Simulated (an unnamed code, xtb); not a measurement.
One start relaxed at several levels (xtb for GFN2-xTB, else the unnamed code in def2-TZVP; correlated levels with the program's default frozen cores; the unnamed code runs restricted): C2Si2, start arrangement: planar ring, atoms in the order Si-C-Si-C.

```xyz
4

Si    -0.0695     0.9690    -0.8894
C     -1.2507     0.2269     0.3450
Si     0.0695    -0.9690     0.8894
C      1.2507    -0.2269    -0.3450
```
Charge 0, spin multiplicity 1.

MP2 started from a stationary point reached with B3LYP (VWN5)-D3(BJ)/def2-TZVP. Bonds are judged by distance (1.2 times the sum of covalent radii, 1.32 for bridging hydrogen, 1.5 where pieces are held stiffly; atoms across a flat four-ring of two O, N, S or halogen bridges, and doubly bridged s-block atoms, are not joined).

```json
[
 {"level": "GFN2-xTB", "first stationary point": "minimum", "lowering from it (kcal/mol)": "0.0", "final structure": "planar, 5 bonds (2 C with 3 neighbours, 2 Si with 2 neighbours) [Si]1=C2[Si]=C12", "point group": "D2h", "C–C bonds (Å)": "1.463", "C–Si bonds (Å)": "1.885", "lowest mode (cm⁻¹)": "137", "rough cost (core-s, shared machine)": "-"},
 {"level": "B3LYP (VWN5)-D3(BJ)", "first stationary point": "minimum", "lowering from it (kcal/mol)": "0.0", "final structure": "planar, 5 bonds (2 C with 3 neighbours, 2 Si with 2 neighbours) [Si]1=C2[Si]=C12", "point group": "D2h", "C–C bonds (Å)": "1.432", "C–Si bonds (Å)": "1.832", "lowest mode (cm⁻¹)": "198", "rough cost (core-s, shared machine)": "40"},
 {"level": "MP2", "first stationary point": "minimum", "lowering from it (kcal/mol)": "0.0", "final structure": "planar, 5 bonds (2 C with 3 neighbours, 2 Si with 2 neighbours) [Si]1=C2[Si]=C12", "point group": "D2h", "C–C bonds (Å)": "1.462", "C–Si bonds (Å)": "1.838", "lowest mode (cm⁻¹)": "202", "rough cost (core-s, shared machine)": "40 (from a pre-relaxed start)"}
]
```

The multiplicity was held at 1; other spin states were not compared, and one may lie lower.
GFN2-xTB: Another start of this set ends 16.7 kcal/mol lower at this level (a linear chain Si–Si–C–C; C∞v).
